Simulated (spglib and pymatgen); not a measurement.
```
CELL_PARAMETERS angstrom
      7.37686     0.00000     0.00000
     -3.68843     6.38855     0.00000
      0.00000     0.00000     4.59970
ATOMIC_POSITIONS crystal
  Mg 0.24238 0.00000 0.50000
  Mg 0.75762 0.75762 0.50000
  Mg 0.00000 0.24238 0.50000
  Lu 0.56228 0.00000 0.00000
  Lu 0.43772 0.43772 0.00000
  Lu 0.00000 0.56228 0.00000
  In 0.33333 0.66667 0.50000
  In 0.66667 0.33333 0.50000
  In 0.00000 0.00000 0.00000
```

Question: Compute the reciprocal basis b1, b2, b3 (a_i·b_j = 2π δ_ij).

Answer: rows in 1/Å:
```
0.8517  0.4918  0.0000
0.0000  0.9835  0.0000
0.0000  0.0000  1.3660
```

Zone volume 1.144 Å⁻³.

Question: Reduce the Γ-centred 12×12×10 Monkhorst–Pack mesh by symmetry and time reversal: how many points are left?

Answer: 114 of 1440.

The structure is the DFT-relaxed one (GGA, GGA+U or r2SCAN) of Materials Project entry mp-1205857. (spglib and pymatgen; tolerance 0.01 Å.)
